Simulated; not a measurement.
# O on Al(100): change of the work function, part 2 of 2

How does O on the hollow site change the work function of Al(100) as the layer fills?

Plane-wave DFT, PBE, built-in PAW.

So far, work function, upper face (eV): step 2 (the clean slab) 4.32; step 4 (37 atoms, coverage 0.111 ML, cell 3x3) 4.29; step 5 (17 atoms, coverage 0.25 ML, cell 2x2) 4.28; step 6 (18 atoms, coverage 0.5 ML, cell 2x2) 4.22; step 7 (5 atoms, coverage 1 ML, cell 1x1) 3.81.

## Step 8: Work function against coverage

This step: plane-wave DFT, PBE, built-in PAW; work function against coverage.

The runs are now put side by side.

This step gave:

```
work function of the clean face     : 4.315 eV
largest change of the work function : -0.5088 eV
```

The work function of the covered face by coverage:

```csv
coverage (adsorbates/nm²),work function of the covered face (eV)
0.00,4.32
0.76,4.29
1.35,4.29
3.05,4.28
6.10,4.22
12.19,3.81
```

The dipole per adsorbate comes from the change of the cell's dipole. Coverage, by row:

| coverage (1/nm²) | coverage (ML) | work function (eV) | change (eV) | dipole per adsorbate, positive end outwards (debye) | mean height of the added atoms over the highest substrate atom (Å) |
| --- | --- | --- | --- | --- | --- |
| 0.7621 | 0.0625 | 4.291 | -0.02398 | 0.03 | 0.7399 |
| 1.355 | 0.1111 | 4.286 | -0.02897 | 0.042 | 0.7354 |
| 3.048 | 0.25 | 4.282 | -0.03295 | 0.06 | 0.6733 |
| 6.097 | 0.5 | 4.224 | -0.09142 | 0.086 | 0.6896 |
| 12.19 | 1 | 3.807 | -0.5088 | 0.113 | 0.5767 |

## Step 9: The slab at 0.25 ML, atoms frozen

This step: plane-wave DFT, PBE, built-in PAW.

System of this step: Al16O (O/Al(100)). The cell holds 17 atoms: 16 Al and 1 O. Its edges and angles: a = 5.728 Å, b = 5.728 Å, c = 24.706 Å, α = 90.0°, β = 90.0°, γ = 90.0°. Vacuum lies along c.

To see where the charge goes, the covered slab, the bare substrate and the adsorbate layer are each run at the same frozen positions and on the same grid.

Contents of input.yaml:

```yaml
crystal:
  lattice:
    - [5.7275649276, 0.0, 0.0]
    - [0.0, 5.7275649276, 0.0]
    - [0.0, 0.0, 24.7060025487]
  atoms:
    - { symbol: Al, position: [0.25, 0.25, 0.364283942] }
    - { symbol: Al, position: [0.0, 0.0, 0.4462478289] }
    - { symbol: Al, position: [0.25, 0.25, 0.527915209] }
    - { symbol: Al, position: [0.0055311412, 0.0055311412, 0.6187502452] }
    - { symbol: Al, position: [0.25, 0.75, 0.364283942] }
    - { symbol: Al, position: [0.0, 0.5, 0.4462478289] }
    - { symbol: Al, position: [0.25, 0.75, 0.536649435] }
    - { symbol: Al, position: [0.0055311412, 0.4944688588, 0.6187502452] }
    - { symbol: Al, position: [0.75, 0.25, 0.364283942] }
    - { symbol: Al, position: [0.5, 0.0, 0.4462478289] }
    - { symbol: Al, position: [0.75, 0.25, 0.536649435] }
    - { symbol: Al, position: [0.4944688588, 0.0055311412, 0.6187502452] }
    - { symbol: Al, position: [0.75, 0.75, 0.364283942] }
    - { symbol: Al, position: [0.5, 0.5, 0.4462478289] }
    - { symbol: Al, position: [0.75, 0.75, 0.52987489] }
    - { symbol: Al, position: [0.4944688588, 0.4944688588, 0.6187502452] }
    - { symbol: O, position: [0.25, 0.25, 0.6460016844] }
kpoints:
  mp_grid: { grid: [5, 5, 1] }
hamiltonian:
  xc: pbe
scf:
  occupations: { method: fermi_dirac, width: 0.1 }
  convergence: { dr2_threshold: 1.0e-08 }
efield:
  axis: 3
  dipole_correction: true
  ramp_position: 0.97
  ramp_width: 0.06
output:
  write_potential: true
  write_density: true
  volumetric_format: npy
```

Command:

```bash
$ dft run input.yaml --threads 4 --pin off --max-ram 6144MiB --backend cpu --events-out ev --progress --plain --runs-dir out
```

The job ended after 8 s (4 threads of Arm Neoverse V1, shared host; peak memory 1.1 GiB; 31 s of CPU time).

This step gave:

```
energy at zero smearing        : -9163.9680 eV
work function, upper face      : 4.283 eV
work function, lower face      : 4.366 eV
dipole along the normal        : 0.01519 e·Å
step between the vacuum levels : -0.08380 eV
```

The work function of the upper face is 4.28 eV.

## Step 10: The substrate of the 0.25 ML cell alone

System of this step: O/Al(100), substrate alone, atoms held. The cell holds 16 atoms: 16 Al. Its edges and angles: a = 5.728 Å, b = 5.728 Å, c = 24.706 Å, α = 90.0°, β = 90.0°, γ = 90.0°. Vacuum lies along c.

The second part, atoms unmoved.

input.yaml, as its differences from that of step 9:

```diff
@@ -22,3 +22,2 @@
     - { symbol: Al, position: [0.4944688588, 0.4944688588, 0.6187502452] }
-    - { symbol: O, position: [0.25, 0.25, 0.6460016844] }
 kpoints:
```

The job ended after 6.4 s (4 threads; peak memory 1 GiB; 25 s of CPU time).

This step gave:

* energy at zero smearing: -8595.9381 eV
* work function, upper face: 4.289 eV
* work function, lower face: 4.326 eV
* dipole along the normal: 0.006779 e·Å
* step between the vacuum levels: -0.03739 eV

The work function of the upper face is 4.29 eV.

## Step 11: The adsorbate layer of the 0.25 ML cell alone

System of this step: O/Al(100), adsorbate layer alone, atoms held. The cell holds 1 atom: 1 O. Its edges and angles: a = 5.728 Å, b = 5.728 Å, c = 24.706 Å, α = 90.0°, β = 90.0°, γ = 90.0°. Vacuum lies along c.

The third part; a free layer of atoms may carry a moment, so spin is on.

input.yaml, the sections that differ from step 10:

```yaml
crystal:
  lattice:
    - [5.7275649276, 0.0, 0.0]
    - [0.0, 5.7275649276, 0.0]
    - [0.0, 0.0, 24.7060025487]
  atoms:
    - { symbol: O, position: [0.25, 0.25, 0.6460016844], spin: 1.0 }
magnetization:
  spin_polarized: true
# kpoints, hamiltonian, scf, efield, output: as in step 10
```

The job ended after 5.5 s (4 threads; peak memory 0.82 GiB; 20 s of CPU time).

This step gave:

- energy at zero smearing: -561.6589 eV
- total moment: 2.000 μB
- site moments: 2.000 μB
- work function, upper face: 7.286 eV
- dipole along the normal: 4.51e-6 e·Å

Site moment by atom:

```csv
atom,site moment (μB)
O1,2.00
```

The free layer carries a moment of 2.0 μB a cell.

## Step 12: Density difference at 0.25 ML

This step: plane-wave DFT, PBE, built-in PAW; density difference on adsorption.

The densities of the parts are taken from that of the whole and averaged over planes; the first moment of what is left gives the step in the potential.

Numbers from this step:

```yaml
largest_charge_moved: -0.002153 e/Å²
potential_step_from_the_moved_charge: -0.04634 eV
```

The electron density difference oscillates, so the rows of the table below give means over windows of 1 Å about each position, cut where the curve ends. Its maxima inside the range that stand out by 2 % of the span (Å: e/Å³): 9.9: 3.2e-4, 11.5: 4.2e-4, 13.7: 0.00254, 15.5: 0.00635, 16.3: 0.00539. Its minima: 8.8: -6.9e-4, 10.7: -7.3e-5, 12.5: -0.00126, 15.0: -0.00451, 15.9: -0.0123.

Planar mean, whole system less its parts. The electron density difference by z; means over each step:

| z (Å) | electron density difference (e/Å³) |
| --- | --- |
| 4 | 4.6e-7 |
| 5 | 3.9e-6 |
| 6 | 2.8e-5 |
| 7 | 1.5e-4 |
| 8 | 9.7e-5 |
| 9 | -4.7e-4 |
| 10 | 1.9e-4 |
| 11 | 1.1e-4 |
| 12 | -3.1e-4 |
| 13 | 6.4e-6 |
| 14 | 0.00163 |
| 15 | -0.00149 |
| 16 | -8.5e-4 |
| 17 | 9.9e-4 |
| 18 | -7.3e-5 |
| 19 | -7.1e-6 |
| 20 | -2.0e-7 |

Planar mean, whole system less its parts. Table of electrons moved below z by z:

```
z (Å)  electrons moved below z (e/Å²)
  4.0                          1.8e-7
  4.5                          5.8e-7
  5.0                          1.8e-6
  5.5                          5.0e-6
  6.0                          1.4e-5
  6.5                          3.7e-5
  7.0                          9.1e-5
  7.5                          2.0e-4
  8.0                          3.2e-4
  8.5                          2.5e-4
  9.0                         -7.2e-5
  9.5                         -1.9e-4
 10.0                         -6.0e-5
 10.5                         -7.2e-6
 11.0                         -1.5e-5
 11.5                          1.3e-4
 12.0                          1.9e-4
 12.5                         -2.9e-4
 13.0                         -6.7e-4
 13.5                         -6.0e-5
 14.0                         0.00114
 14.5                         0.00136
 15.0                         -4.9e-4
 15.5                          3.6e-4
 16.0                        -0.00159
 16.5                         -6.2e-4
 17.0                          9.8e-5
 17.5                          7.2e-5
 18.0                          2.3e-5
 18.5                          5.8e-6
 19.0                          1.2e-6
 19.5                          1.6e-7
```

## Step 13: The same run with other settings

This step: plane-wave DFT, PBE, built-in PAW.

System of this step: Al4O (O/Al(100)). The cell holds 5 atoms: 4 Al and 1 O. Cell: a = 2.864 Å, b = 2.864 Å, c = 24.706 Å, α = 90.0°, β = 90.0°, γ = 90.0°. Vacuum lies along c.

A run with a changed input: it repeats the earlier run at 1 ML with basis.ecutwfc to 800 eV, basis.xc_grid to 1 and kpoints.mp_grid.grid from [10, 10, 1] to [12, 12, 1].

input.yaml, the sections that differ from step 11:

```yaml
crystal:
  lattice:
    - [2.8637824638, 0.0, 0.0]
    - [0.0, 2.8637824638, 0.0]
    - [0.0, 0.0, 24.7060025487]
  atoms:
    - { symbol: Al, position: [0.5, 0.5, 0.364283942] }
    - { symbol: Al, position: [0.0, 0.0, 0.4462478289] }
    - { symbol: Al, position: [0.5, 0.5, 0.5314448237] }
    - { symbol: Al, position: [0.0, 0.0, 0.6154780612] }
    - { symbol: O, position: [0.5, 0.5, 0.635716058] }
kpoints:
  mp_grid: { grid: [12, 12, 1] }
relax:
  f_tol: 0.02
  max_steps: 60
  constraints: [{ sites: [0, 1] }]
output:
  bader: true
  write_potential: true
  write_density: true
  volumetric_format: npy
basis:
  ecutwfc: "800 eV"
  xc_grid: 1
# hamiltonian, scf, efield: as in step 11
# magnetization: removed
```

It took 32 s on 4 threads; peak memory 0.7 GiB; 2 min of CPU time.

The steps of the relaxation:

```
step  energy less that of the first step (eV)  largest force component (eV/Å)
   1                                   0.0000                          0.8558
   2                                  -0.0790                          0.2115
   3                                  -0.0830                          0.0427
   4                                  -0.0833                          0.0244
   5                                  -0.0834                          0.0032
```

Forces are held to the 8 operations that the run works with; a distortion that breaks them can't arise in this run.

The atoms that moved most (Å):

| atom | dx | dy | dz | length |
| --- | --- | --- | --- | --- |
| O5 | 0.000 | 0.000 | 0.213 | 0.213 |
| Al4 | 0.000 | 0.000 | 0.130 | 0.130 |
| Al3 | 0.000 | 0.000 | -0.048 | 0.048 |

Final coordinates:

```xyz
5
Lattice="2.8638 0.0000 0.0000 0.0000 2.8638 0.0000 0.0000 0.0000 24.7060" Properties=species:S:1:pos:R:3
Al    1.4319    1.4319    9.0000
Al    0.0000    0.0000   11.0250
Al    1.4319    1.4319   13.0815
Al    0.0000    0.0000   15.3356
O     1.4319    1.4319   15.9192
```

This step gave:

| Quantity | Value |
| --- | --- |
| energy at zero smearing | -2717.5148 eV |
| work function, upper face | 3.890 eV |
| work function, lower face | 4.388 eV |
| dipole along the normal | 0.02259 e·Å |
| step between the vacuum levels | -0.4984 eV |

```
                      quantity  this run  earlier run  difference
work function, upper face (eV)     3.890        3.807       0.083
work function, lower face (eV)     4.388        4.342       0.046
 dipole along the normal (e·Å)   0.02259      0.02425     -0.0017
```

What moves beyond 0.01 in its unit (for the dipole 0.5 % and 5e-5 e·Å): dipole along the normal (-0.00166 e·Å), work function, upper face (+0.0832 eV) and work function, lower face (+0.0465 eV).

## Step 14: Varying the input

System of this step: Al(100). The cell holds 4 atoms: 4 Al. Its edges and angles: a = 2.864 Å, b = 2.864 Å, c = 24.075 Å, α = 90.0°, β = 90.0°, γ = 90.0°. Vacuum lies along c.

Another changed input: it repeats the earlier run at 0 ML with efield.dipole_correction from true to false, efield.amplitude to 0.05 and efield.ramp_width from 0.06 to 0.15.

input.yaml, the sections that differ from step 13:

```yaml
crystal:
  lattice:
    - [2.8637824638, 0.0, 0.0]
    - [0.0, 2.8637824638, 0.0]
    - [0.0, 0.0, 24.075]
  atoms:
    - { symbol: Al, position: [0.5, 0.5, 0.3738317757] }
    - { symbol: Al, position: [0.0, 0.0, 0.4579439252] }
    - { symbol: Al, position: [0.5, 0.5, 0.5420560748] }
    - { symbol: Al, position: [0.0, 0.0, 0.6261682243] }
kpoints:
  mp_grid: { grid: [10, 10, 1] }
efield:
  axis: 3
  dipole_correction: false
  ramp_position: 0.97
  ramp_width: 0.15
  amplitude: 0.05
output:
  write_potential: true
  write_density: true
  volumetric_format: npy
# hamiltonian, scf, relax: as in step 13
# basis: removed
```

Elapsed: 3.6 s, on 4 threads; peak memory 0.38 GiB; 14 s of CPU time.

| quantity | this run | earlier run | difference |
| --- | --- | --- | --- |
| dipole along the normal (e·Å) | 0.03696 | 7.08e-4 | 0.036 |

The applied field differs between the two, so the dipoles differ in any case.

With the dipole correction off, the periodic images add a field of their own to the typed one.

These numbers are not those of the isolated slab.

## Step 15: Results

```json
{
  "work function of the clean face": "4.32 eV",
  "work function at 0.062 ML": "4.29 eV",
  "work function at 0.11 ML": "4.29 eV",
  "work function at 0.25 ML": "4.28 eV",
  "work function at 0.5 ML": "4.22 eV",
  "work function at 1 ML": "3.81 eV",
  "dipole per adsorbate at 0.062 ML, positive end outwards": "0.03 D",
  "step of the potential from the moved charge at 0.25 ML, upper less lower side, atoms held": "-0.0463 eV"
}
```

What this shows: At the lowest coverage O changes the work function of Al(100) by under 0.15 eV, within the error of so thin a slab; the largest change, -0.51 eV, comes at higher coverage. The slab has 4 layers, at the tabulated experimental lattice constant, one starting site was run, and quantum-size effects of a slab this thin can reach one or two tenths of an eV.

[Logs are printed without paths, hosts, clocks, repeated set-up lines and the standing remarks that a program may print on its own settings, such as how far it seeks lower states.]

[Hosts, paths, dates, database ids (printed as entryN), source tags and the programs' standing remarks are cut or masked in the printed files.]

[Maps of the electrostatic potential energy from the program leave out the sawtooth potential of an applied field or a dipole correction, so their vacuum need not be flat; planar profiles and work functions include it.]
